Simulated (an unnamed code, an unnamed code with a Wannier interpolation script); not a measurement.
Rows from a G0W0 calculation on AcOCl (P4/nmm) (unnamed code; G0W0 on LDA, plane waves, PAW; 4×4×2 mesh, 533 empty bands, screening to 150 eV), in eV. Spin-orbit coupling is left out.

The database entry behind the starting cell is an old determination (1949), so it need not match the best structure at ambient conditions.

```
row      Σx     Σc     Vxc     Z
  A   -7.10  -4.50  -12.63  0.83
  B  -24.46   3.83  -19.86  0.77
  C   -5.75  -4.12  -10.81  0.84
  D  -23.78   3.60  -19.34  0.77
  E  -25.09   4.11  -20.32  0.76
  F  -22.64   3.28  -18.36  0.77
```

Question: Which rows are filled states and which are empty ones, and how can one tell?

Filled: B, D, E and F. Empty: A and C. The sign of Σc tells: for a filled state bare exchange, which holds its interaction with itself, lies below Vxc (Σx − Vxc is -4.3 eV or lower here) and screening gives part back as a positive Σc. For an empty state Σx lies above Vxc (+5.1 eV or more) and the Coulomb hole leaves Σc negative.

The run (unnamed code, G0W0, LDA, AcClO, 6 atoms, k-mesh 4×4×2, cutoff 590 eV, 533 empty bands, screening cutoff 150 eV, contour deformation) took 5.7 min on 16 threads of Arm Neoverse N1, shared host.

[Paths, hosts, dates, memory and timing lines, banners, echoed tables and standing remarks are left out of the program output.]

[Logs are printed without paths, hosts, clocks, repeated set-up lines and the standing remarks that a program may print on its own settings, such as how far it seeks lower states.]

[Runs of the session that timed out or met a known fault of the program may be left out.]

[Hosts, paths, dates, database ids (printed as entryN), source tags and the programs' standing remarks are cut or masked in the printed files.]
